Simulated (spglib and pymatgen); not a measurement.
Total pair distribution g(r) of the ideal crystal, all pairs weighted alike, broadened by a Gaussian of σ = 0.08 Å:

(r (Å), g(r)): (2.4, 0.00); (2.5, 0.01); (2.6, 0.25); (2.7, 1.58); (2.8, 2.50); (2.9, 1.13); (3.0, 0.60); (3.1, 0.46); (3.2, 0.44); (3.3, 1.12); (3.4, 2.04); (3.5, 4.46); (3.6, 5.70); (3.7, 3.20); (3.8, 0.64); (3.9, 0.04); (4.0, 0.00); (4.1, 0.01); (4.2, 0.14); (4.3, 0.28); (4.4, 0.12); (4.5, 0.01); (4.6, 0.00); (4.7, 0.04); (4.8, 0.34); (4.9, 0.91); (5.0, 0.94); (5.1, 1.42); (5.2, 1.55); (5.3, 0.84); (5.4, 0.97); (5.5, 0.98); (5.6, 1.15); (5.7, 1.08); (5.8, 1.87); (5.9, 2.20); (6.0, 2.21)

Problem. To which candidate does the pair distribution belong?
(A) Sm4MgRu, F-43m (No. 216), a = b = c = 13.9260 Å, α = β = γ = 90.00°
(B) Ce2Mg17Ru4, I-42m (No. 121), a = b = 9.8731 Å, c = 10.0559 Å, α = β = γ = 90.00°
(C) Dy4MgRu, F-43m (No. 216), a = b = c = 13.6599 Å, α = β = γ = 90.00°

Solution. C, Dy4MgRu, F-43m (No. 216), a = b = c = 13.6599 Å, α = β = γ = 90.00°

Other candidates: Sm4MgRu, DFT-relaxed, Materials Project mp-1208945; Ce2Mg17Ru4, DFT-relaxed, Materials Project mp-1191224.

Coordinates from mp-1212975 of the Materials Project (computed, not measured). Analysis: spglib and pymatgen, 0.01 Å.
